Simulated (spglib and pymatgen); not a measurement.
**Tm5(SiSb)2 in Cmce**

```cif
data_Sb8Si8Tm20
_chemical_formula_sum 'Tm20 Si8 Sb8'
_space_group_name_H-M_alt 'Cmce'
_space_group_IT_number 64
_space_group_name_Hall '-C 2ac 2'
_cell_length_a 14.85756
_cell_length_b 7.72635
_cell_length_c 7.74744
_cell_angle_alpha 90.000
_cell_angle_beta 90.000
_cell_angle_gamma 90.000
loop_
_atom_site_label
_atom_site_type_symbol
_atom_site_symmetry_multiplicity
_atom_site_Wyckoff_symbol
_atom_site_fract_x
_atom_site_fract_y
_atom_site_fract_z
_atom_site_occupancy
Tm1 Tm 16 g 0.12455 0.16384 0.33553 1
Tm2 Tm 4 a 0.00000 0.00000 0.00000 1
Si1 Si 8 f 0.00000 0.36552 0.13306 1
Sb1 Sb 8 d 0.20527 0.00000 0.00000 1
```

**Question.** Decompose the zone-centre vibrations into irreducible representations and say which are IR or Raman active.

**Answer.** Point group mmm, 18 atoms in the primitive cell, 54 modes. Γ = 6Ag + 6B1g + 6B2g + 6B3g + 6Au + 9B1u + 9B2u + 6B3u. Acoustic: B1u + B2u + B3u. IR active: 8B1u + 8B2u + 5B3u. Raman active: 6Ag + 6B1g + 6B2g + 6B3g. Silent: 6Au. (Labels as in phonopy's character tables, standard setting.)

Coordinates from mp-11749 of the Materials Project (computed, not measured). By spglib and pymatgen, symprec 0.01 Å.
